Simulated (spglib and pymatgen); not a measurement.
Tl3(FeS2)2 structure problem

Space group Pnma (No. 62); a = 7.4823 Å, b = 10.6428 Å, c = 11.3091 Å, α = 90.00°, β = 90.00°, γ = 90.00°

| atom | site | symmetry | x | y | z |
|---|---|---|---|---|---|
| Tl | 8d | 1 | 0.0481 | 0.5771 | 0.1373 |
| Tl | 4c | .m. | 0.4106 | 0.2500 | 0.2749 |
| Fe | 8d | 1 | 0.0336 | 0.6272 | 0.4673 |
| S | 4c | .m. | 0.2343 | 0.2500 | 0.0265 |
| S | 8d | 1 | 0.1346 | 0.0512 | 0.3829 |
| S | 4c | .m. | 0.1156 | 0.2500 | 0.6661 |

Question: List the strongest reflections for Fe Kα radiation (λ = 1.93735 Å).

Answer: Simulated powder pattern, Fe Kα, λ = 1.93735 Å (kinematic, ideal powder, no thermal factors, no anomalous dispersion; the 30 strongest lines at most, above 1 %, up to 2θ = 90°):

```json
[
 {"2θ (°)": "17.86", "d (Å)": "6.240", "I/Imax (%)": "20", "hkl": "(101)"},
 {"2θ (°)": "27.68", "d (Å)": "4.049", "I/Imax (%)": "13", "hkl": "(121)"},
 {"2θ (°)": "28.95", "d (Å)": "3.875", "I/Imax (%)": "11", "hkl": "(022)"},
 {"2θ (°)": "30.01", "d (Å)": "3.741", "I/Imax (%)": "62", "hkl": "(200)"},
 {"2θ (°)": "31.64", "d (Å)": "3.553", "I/Imax (%)": "39", "hkl": "(013)"},
 {"2θ (°)": "31.86", "d (Å)": "3.529", "I/Imax (%)": "30", "hkl": "(210)"},
 {"2θ (°)": "33.26", "d (Å)": "3.385", "I/Imax (%)": "83", "hkl": "(031)"},
 {"2θ (°)": "33.44", "d (Å)": "3.367", "I/Imax (%)": "78", "hkl": "(103)"},
 {"2θ (°)": "35.13", "d (Å)": "3.210", "I/Imax (%)": "21", "hkl": "(113)"},
 {"2θ (°)": "37.75", "d (Å)": "2.994", "I/Imax (%)": "13", "hkl": "(212)"},
 {"2θ (°)": "38.28", "d (Å)": "2.954", "I/Imax (%)": "65", "hkl": "(221)"},
 {"2θ (°)": "40.65", "d (Å)": "2.789", "I/Imax (%)": "100", "hkl": "(132)"},
 {"2θ (°)": "42.79", "d (Å)": "2.655", "I/Imax (%)": "28", "hkl": "(203)"},
 {"2θ (°)": "44.17", "d (Å)": "2.576", "I/Imax (%)": "19", "hkl": "(213)"},
 {"2θ (°)": "45.40", "d (Å)": "2.510", "I/Imax (%)": "43", "hkl": "(231)"},
 {"2θ (°)": "45.66", "d (Å)": "2.497", "I/Imax (%)": "34", "hkl": "(024)"},
 {"2θ (°)": "47.45", "d (Å)": "2.407", "I/Imax (%)": "11", "hkl": "(042)"},
 {"2θ (°)": "54.12", "d (Å)": "2.129", "I/Imax (%)": "15", "hkl": "(241)"},
 {"2θ (°)": "54.37", "d (Å)": "2.120", "I/Imax (%)": "17", "hkl": "(134)"},
 {"2θ (°)": "55.51", "d (Å)": "2.080", "I/Imax (%)": "11", "hkl": "(303)"},
 {"2θ (°)": "56.65", "d (Å)": "2.041", "I/Imax (%)": "13", "hkl": "(313)"},
 {"2θ (°)": "61.18", "d (Å)": "1.903", "I/Imax (%)": "14", "hkl": "(234)"},
 {"2θ (°)": "63.44", "d (Å)": "1.842", "I/Imax (%)": "11", "hkl": "(410)"},
 {"2θ (°)": "65.06", "d (Å)": "1.801", "I/Imax (%)": "20", "hkl": "(116)"},
 {"2θ (°)": "66.20", "d (Å)": "1.774", "I/Imax (%)": "14", "hkl": "(060)"},
 {"2θ (°)": "67.50", "d (Å)": "1.744", "I/Imax (%)": "12", "hkl": "(421)"},
 {"2θ (°)": "74.37", "d (Å)": "1.603", "I/Imax (%)": "14", "hkl": "(351)+(260)"},
 {"2θ (°)": "76.23", "d (Å)": "1.569", "I/Imax (%)": "11", "hkl": "(163)"},
 {"2θ (°)": "79.56", "d (Å)": "1.514", "I/Imax (%)": "10", "hkl": "(127)"},
 {"2θ (°)": "85.42", "d (Å)": "1.428", "I/Imax (%)": "15", "hkl": "(434)"}
]
```

Structure: Materials Project mp-541140, relaxed with DFT. Analysis: spglib and pymatgen, 0.01 Å.
